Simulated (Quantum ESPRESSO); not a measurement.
```yaml
crystal:
  lattice:
    - [0.00000, 4.24279, 4.37136]
    - [4.24279, 0.00000, 4.37136]
    - [4.24279, 4.24279, 0.00000]
  atoms:
    - { symbol: Na, position: [0.50000, 0.50000, 0.50000] }
    - { symbol: Ga, position: [0.00000, 0.00000, 0.00000] }
    - { symbol: H, position: [0.18222, 0.18222, 0.45784] }
    - { symbol: H, position: [0.81778, 0.81778, 0.54216] }
    - { symbol: H, position: [0.82228, 0.54216, 0.81778] }
    - { symbol: H, position: [0.17772, 0.45784, 0.18222] }
    - { symbol: H, position: [0.18222, 0.18222, 0.17772] }
    - { symbol: H, position: [0.81778, 0.81778, 0.82228] }
    - { symbol: H, position: [0.54216, 0.82228, 0.81778] }
    - { symbol: H, position: [0.45784, 0.17772, 0.18222] }
    - { symbol: N, position: [0.25000, 0.25000, 0.25000] }
    - { symbol: N, position: [0.75000, 0.75000, 0.75000] }
    - { symbol: F, position: [0.77407, 0.22593, 0.77407] }
    - { symbol: F, position: [0.22593, 0.77407, 0.22593] }
    - { symbol: F, position: [0.77407, 0.22593, 0.22593] }
    - { symbol: F, position: [0.22593, 0.77407, 0.77407] }
    - { symbol: F, position: [0.77915, 0.77915, 0.22085] }
    - { symbol: F, position: [0.22085, 0.22085, 0.77915] }
```
The cell was made here from a computed Materials Project entry: strained by +2 % along the cube axis and by -1 % across it, atoms relaxed (PBE without dispersion, pw.x of a modified build of Quantum ESPRESSO, symmetry kept). The parent is NaGaH8(NF3)2 in Fm-3m; whether this form has been observed was not checked. Stability against distortions was not tested.

A lattice sum over point charges, one formal value an element (Na +1, Ga +3, H +1, N -3, F -1), with no Sternheimer factor, costs far less than a self-consistent run. Taken along the main axis of each site's self-consistent tensor, it gives:

```json
[
 {"site": "Na (atom 1)", "V along that axis, point charges (a.u.)": "0.005"},
 {"site": "Ga (atom 2)", "V along that axis, point charges (a.u.)": "0.003"},
 {"site": "H (atoms 3, 4, 5, 6, 7, 8, …)", "V along that axis, point charges (a.u.)": "-0.704"},
 {"site": "F1 (atoms 13, 14, 15, 16)", "V along that axis, point charges (a.u.)": "0.107"},
 {"site": "F2 (atoms 17, 18)", "V along that axis, point charges (a.u.)": "0.097"}
]
```

How do the values of a PBE PAW density (pw.x of Quantum ESPRESSO, JTH datasets) with the all-electron reconstruction of Petrilli and co-workers compare?


```
site  Vzz, PAW (a.u.)  PAW over point charges
----  ---------------  ----------------------
Na              0.054                    10.0
Ga              0.067                      19
H               0.316                    -0.4
F1              0.938                     8.8
F2              0.906                     9.3
```
Along that axis the sign differs on H.  Cores are frozen. Against all-electron runs on small test molecules, this scheme's |Vzz| missed by −8 % on Ga, −3 to +1 % on H, −6 to +4 % (−29 % in KF) on F. Na had no test against all-electron runs.
